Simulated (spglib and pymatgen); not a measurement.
# V2Ni(PO5)2 in P2₁/c

Space group P2₁/c (No. 14); a = 7.249 Å, b = 7.226 Å, c = 7.321 Å, α = γ = 90.00°, β = 119.82°

```
atom  site  symmetry       x       y       z
----  ----  --------  ------  ------  ------
V       4e         1  0.2592  0.2219  0.4599
Ni      2a        -1  0.0000  0.0000  0.0000
P       4e         1  0.7475  0.1253  0.2489
O       4e         1  0.0560  0.7525  0.1471
O       4e         1  0.2232  0.4980  0.4049
O       4e         1  0.2672  0.5092  0.0872
O       4e         1  0.5568  0.2509  0.1349
O       4e         1  0.2290  0.1570  0.2269
```

Q: Do the factor-group analysis of the Γ-point phonons.

A: Point group 2/m, 30 atoms in the primitive cell, 90 modes. Γ = 21Ag + 21Bg + 24Au + 24Bu. Acoustic: Au + 2Bu. IR active: 23Au + 22Bu. Raman active: 21Ag + 21Bg. Silent: none. (Labels as in phonopy's character tables, standard setting.)

Structure: Materials Project mp-646633, relaxed with DFT. (spglib and pymatgen; tolerance 0.01 Å.)
